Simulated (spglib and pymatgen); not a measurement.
An unreduced description of a crystal follows.

```cif
data_Ca2P3Pt7Sc
_chemical_formula_sum 'Ca2 P3 Pt7 Sc1'
_space_group_name_H-M_alt 'P 1'
_space_group_IT_number 1
_cell_length_a 4.06824
_cell_length_b 5.75336
_cell_length_c 14.05310
_cell_angle_alpha 90.000
_cell_angle_beta 81.677
_cell_angle_gamma 45.000
loop_
_space_group_symop_operation_xyz
  'x, y, z'
loop_
_atom_site_label
_atom_site_type_symbol
_atom_site_fract_x
_atom_site_fract_y
_atom_site_fract_z
_atom_site_occupancy
Ca1 Ca 0.48944 0.91739 0.17887 1
Ca2 Ca 0.15580 0.58421 0.51251 1
P1 P 0.06832 0.12795 0.59999 1
P2 P 0.82262 0.00080 0.34569 1
P3 P 0.57692 0.37365 0.09139 1
Pt1 Pt 0.17722 0.82350 0.99109 1
Pt2 Pt 0.82262 0.25080 0.84569 1
Pt3 Pt 0.40938 0.45742 0.25893 1
Pt4 Pt 0.23586 0.04418 0.43245 1
Pt5 Pt 0.46802 0.17810 0.70029 1
Pt6 Pt 0.17406 0.32508 0.99425 1
Pt7 Pt 0.47118 0.67652 0.69713 1
Sc1 Sc 0.82262 0.75080 0.84569 1
```

Task: Determine the space group and list the independent atoms.

Result: Tetragonal, point group -42m, Pearson symbol tI26; the primitive cell holds 13 atoms. Sites, in one of the equivalent choices of origin:

Space group I-4m2 (No. 119); a = b = 4.068 Å, c = 27.511 Å, α = β = γ = 90.00°

```tsv
atom	site	symmetry	x	y	z
Ca	4e	2mm.	0.0000	0.0000	0.3334
Sc	2b	-4m2	0.0000	0.0000	0.5000
P	4e	2mm.	0.0000	0.0000	0.1229
P	2d	-4m2	0.5000	0.0000	0.2500
Pt	4f	2mm.	0.5000	0.0000	0.0727
Pt	4f	2mm.	0.0000	0.5000	0.0743
Pt	4e	2mm.	0.0000	0.0000	0.2066
Pt	2a	-4m2	0.0000	0.0000	0.0000
```

Coordinates from mp-1227341 of the Materials Project (computed, not measured). Analysis: spglib and pymatgen, 0.01 Å.
